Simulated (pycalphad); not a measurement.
Solubility of Mn in hcp Ti

Source of the numbers: pycalphad with the COST 507 light-alloy database (1999); pressure 1 atm. The data set is of 1999 and partly superseded. Diffusion is slow at the low end, where real alloys seldom reach equilibrium.

Each column gives the Mn content (at.%) of the matrix in two-phase equilibrium with that one phase alone, all others suspended, so the columns of phases that are not stable there are metastable solubilities; "dissolved" means that the alloy named is a single phase.

| T (K) | against ALPHA_TIMN | against BETA_TIMN | against LAVES_C14 | stable phases of Ti-15Mn (at.%) |
|---|---|---|---|---|
| 500 | 0.011 | 0.013 | 0.012 | ALPHA_TIMN + hcp |
| 580 | 0.039 | 0.043 | 0.044 | ALPHA_TIMN + hcp |
| 660 | 0.10 | 0.11 | 0.12 | ALPHA_TIMN + hcp |
| 740 | 0.21 | 0.23 | 0.25 | ALPHA_TIMN + hcp |
| 820 | 0.39 | 0.41 | 0.47 | ALPHA_TIMN + hcp |

Question: Fit ln x(Mn) against 1/T for the solubility against ALPHA_TIMN (mole fractions, points under 5 at.%).

Answer: The slope gives Q ≈ 38 kJ per mole of dissolved Mn, with a prefactor of about 0.97; the line misses the points by up to 0.39 %.

Database names, with the compositions (at.%) that they take in these runs: ALPHA_TIMN: Ti 50 Mn 50; BETA_TIMN: Mn 52 Ti 48; LAVES_C14: Mn 56-66 Ti 34-44.
